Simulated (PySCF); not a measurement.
Gas-phase reaction: 2 BH₂ + N₂ ⇌ 2 HBNH

Computed with PySCF (xtb for GFN2) and rigid-rotor harmonic-oscillator thermochemistry at 1 bar. S°(298 K) at PBE0/def2-TZVP differs from the NASA 1993 table for BH₂ (+14 J/mol/K); whether the harmonic model or the table's entry is off was not settled. † marks an energy on the PBE0/def2-TZVP geometry and frequencies; other levels use their own. 6-31G* has spherical d functions here. Open shells (unrestricted): BH₂ (multiplicity 2); the rest are closed-shell singlets. GFN2 has no spin-polarisation term. HBNH: computed as isolated molecules; such fragments, hydroxides, amides, oligomers or adducts are transient or little studied in the gas. The harmonic model lacks anharmonicity and excited electronic states, which grow with temperature; levels with a mode under 35 cm⁻¹ are left out.

| level | ΔE electronic, kJ | ΔH°(298 K), kJ | ΔS°(298 K), J/K | ΔG°(800 K), kJ |
|---|---|---|---|---|
| GFN2-xTB | -841 | -809 | -156 | -685 |
| HF/6-31G* | -369 | -331 | -165 | -198 |
| PBE0/def2-QZVP† | -585 | -551 | -160 | -423 |
| PBE0/def2-SVP† | -598 | -563 | -160 | -436 |
| PBE0/def2-TZVP | -578 | -543 | -160 | -416 |
| r2SCAN/def2-TZVP† | -570 | -536 | -160 | -409 |
| LDA/def2-TZVP† | -715 | -681 | -160 | -554 |
ΔH° is lowest at GFN2-xTB and highest at HF/6-31G*. No reference value is set beside these.
